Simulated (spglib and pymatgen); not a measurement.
Space group I4/mmm (No. 139); a = b = 3.716 Å, c = 6.503 Å, α = β = γ = 90.00°

```csv
atom,site,symmetry,x,y,z
Pm,2a,4/mmm,0.0000,0.0000,0.0000
F,4d,-4m2,0.0000,0.5000,0.2500
F,2b,4/mmm,0.0000,0.0000,0.5000
```

All F atoms are moved by 0.15 Å along [010], the rest is kept.

Task: What space group results, and how do the sites split?

Result: Orthorhombic, point group mm2 (order 4, from 16), Pearson symbol oI8. Geometry alone; nothing is said of energy. Sites in one of the equivalent settings:

Space group Imm2 (No. 44); a = 3.7158 Å, b = 6.5031 Å, c = 3.7158 Å, α = 90.00°, β = 90.00°, γ = 90.00°

```csv
atom,site,symmetry,x,y,z
Pm,2a,mm2,0.0000,0.0000,0.0000
F,4d,m..,0.0000,0.2500,0.5404
F,2b,mm2,0.0000,0.5000,0.0404
```

Coordinates from mp-862901 of the Materials Project (computed, not measured). By spglib and pymatgen, symprec 0.01 Å.
